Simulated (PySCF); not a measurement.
C₃H₁₂AlN, charge -1, doublet, at the geometry of the source list (a state made from the parent by changing its charge; the spin is typed, not shown lowest) (in this run its highest filled SCF level lies above zero, so its values depend strongly on the basis, on diffuse functions most of all). Base run: M06/STO-3G (PySCF).

Geometry (Å):
```xyz
17

Al    -0.2297     0.1093     0.1887
C      0.0764     2.0746    -0.1025
H      0.9142     2.3351    -0.7604
H      0.2699     2.5958     0.8398
H     -0.8005     2.5664    -0.5340
C      0.4176    -0.7028     1.9090
H      0.8806     0.0347     2.5733
H      1.1499    -1.5131     1.8069
H     -0.4131    -1.1299     2.4798
C     -1.7981    -0.7504    -0.7271
H     -2.5510    -0.0095    -1.0128
H     -2.3166    -1.4580    -0.0733
H     -1.5706    -1.3075    -1.6437
N      1.3026    -0.6208    -1.0779
H      1.4013    -1.6261    -0.9687
H      2.1886    -0.1792    -0.8489
H      1.0785    -0.4186    -2.0482
```
Charge -1, spin multiplicity 2.
Orbitals are unrestricted.
All else is at PySCF's defaults.
Base energy -413.11180 Eh.

The base run was repeated with changes; each row names its change, and settings that it needs were set with it.

```json
[
 {"change": "base", "ΔE vs base (µEh)": "0.0", "grid points": "193136", "electrons on the grid": "50.99998"},
 {"change": "grids.prune = dft.gen_grid.treutler_prune", "ΔE vs base (µEh)": "-43.9", "grid points": "166816", "electrons on the grid": "50.99998"},
 {"change": "grids.atom_grid = (99, 590)", "ΔE vs base (µEh)": "-6.2", "grid points": "552936", "electrons on the grid": "51.00000"},
 {"change": "grids.becke_scheme = stratmann", "ΔE vs base (µEh)": "7.1", "grid points": "193136", "electrons on the grid": "50.99998"},
 {"change": "grids.radi_method = delley", "ΔE vs base (µEh)": "-16.6", "grid points": "208640", "electrons on the grid": "50.99998"},
 {"change": "grids.atom_grid = (75, 302)", "ΔE vs base (µEh)": "76.5", "grid points": "247968", "electrons on the grid": "50.99997"},
 {"change": "grids.radi_method = mura_knowles", "ΔE vs base (µEh)": "-12.6", "grid points": "184192", "electrons on the grid": "50.99998"},
 {"change": "grids.level = 7", "ΔE vs base (µEh)": "-11.4", "grid points": "1032448", "electrons on the grid": "51.00000"},
 {"change": "grids.level = 2", "ΔE vs base (µEh)": "103", "grid points": "120976", "electrons on the grid": "50.99997"},
 {"change": "grids.atom_grid = (50, 194)", "ΔE vs base (µEh)": "-858", "grid points": "112376", "electrons on the grid": "51.00002"},
 {"change": "grids.level = 1", "ΔE vs base (µEh)": "-174", "grid points": "56680", "electrons on the grid": "51.00000"}
]
```

Open shells are given as the SCF converged; they aren't shown to be the lowest states, and a large step between rows can be another state.
